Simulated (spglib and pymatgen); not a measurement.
Space group I4/mmm (No. 139); a = 3.577 Å, b = 3.577 Å, c = 20.221 Å, α = 90.00°, β = 90.00°, γ = 90.00°

```tsv
atom	site	symmetry	x	y	z
Ce	4e	4mm	0.0000	0.0000	0.3731
Ce	2a	4/mmm	0.0000	0.0000	0.0000
Ni	4d	-4m2	0.0000	0.5000	0.2500
B	4e	4mm	0.0000	0.0000	0.1917
N	4e	4mm	0.0000	0.0000	0.1192
N	2b	4/mmm	0.0000	0.0000	0.5000
```

Which reflections appear in the electron diffraction pattern down [111]?

one of each Friedel pair, out to 0.91 1/Å (kinematic intensities, thin crystal, no double diffraction; above 0.5 % of the strongest):

| hkl | g (1/Å) | d (Å) | I (%) |
|---|---|---|---|
| 1 0 -1 | 0.284 | 3.522 | 0.5 |
| 0 1 -1 | 0.284 | 3.522 | 0.5 |
| 1 -1 0 | 0.395 | 2.529 | 100 |
| 1 1 -2 | 0.408 | 2.453 | 37 |
| 2 1 -3 | 0.643 | 1.556 | 12 |
| 1 2 -3 | 0.643 | 1.556 | 12 |
| 2 -2 0 | 0.791 | 1.265 | 65 |
| 3 0 -3 | 0.852 | 1.174 | 6.8 |
| 0 3 -3 | 0.852 | 1.174 | 6.8 |
| 3 -1 -2 | 0.890 | 1.124 | 8.4 |
| 1 -3 2 | 0.890 | 1.124 | 8.4 |
| 3 1 -4 | 0.906 | 1.104 | 9.5 |
| 1 3 -4 | 0.906 | 1.104 | 9.5 |

Structure: Materials Project mp-21136, relaxed with DFT. (spglib and pymatgen; tolerance 0.01 Å.)
